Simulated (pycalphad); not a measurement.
CALPHAD calculation (pycalphad, COST 507 light-alloy database (1999)), 1 atm. No gas phase is included, though pure Al would boil below 2777 °C. The database dates from 1999; later assessments differ in places, in temperatures and in the compounds included. Kinetics are ignored, which matters at the lower temperatures.

Al-43.7Ta (at.%): equilibrium cooling sequence

| T (°C) | phases above | phases below |
|---|---|---|
| 1551.3 | liquid | AL3TA2_H + liquid |
| 1546.6 | AL3TA2_H + liquid | AL3TA2_H + SIGMA |
| 1225.0 | AL3TA2_H + SIGMA | AL3TA2_L + SIGMA |

Changes were sought between steps of 75 K, so a narrower field can be missed.

Database names, with the compositions (at.%) that they take in these runs: AL3TA2_H: Al 60 Ta 40; SIGMA: Ta 57-61 Al 39-43; AL3TA2_L: Al 60 Ta 40.
